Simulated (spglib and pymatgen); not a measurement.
Simulated powder pattern, Co Kα, λ = 1.79026 Å (kinematic, ideal powder, no thermal factors, no anomalous dispersion; the 14 strongest lines at most, above 1 %, up to 2θ = 90°):

| 2θ (°) | I/Imax (%) |
|---|---|
| 22.07 | 12 |
| 22.80 | 100 |
| 24.88 | 20 |
| 28.02 | 16 |
| 31.94 | 9.7 |
| 36.43 | 16 |
| 40.05 | 21 |
| 41.33 | 11 |
| 43.00 | 14 |
| 46.58 | 13 |
| 47.72 | 7.7 |
| 52.11 | 8.9 |
| 64.01 | 6.8 |
| 66.78 | 9.6 |

Problem. Pick the candidate that matches the pattern.
(A) Cs, Im-3m (No. 229), a = b = c = 6.2569 Å, α = β = γ = 90.00°
(B) Cs, C2/m (No. 12), a = 6.0380 Å, b = 8.6763 Å, c = 5.1101 Å, α = γ = 90.00°, β = 120.26°
(C) Cs, P4₂/mbc (No. 135), a = b = 10.4573 Å, c = 9.0558 Å, α = β = γ = 90.00°
(D) Cs, Fm-3m (No. 225), a = b = c = 7.8967 Å, α = β = γ = 90.00°

Solution. C, Cs, P4₂/mbc (No. 135), a = b = 10.4573 Å, c = 9.0558 Å, α = β = γ = 90.00°

Other candidates: Cs, DFT-relaxed, Materials Project mp-1; Cs, DFT-relaxed, Materials Project mp-1055940; Cs, DFT-relaxed, Materials Project mp-1096915.

Coordinates from mp-672241 of the Materials Project (computed, not measured). By spglib and pymatgen, symprec 0.01 Å.
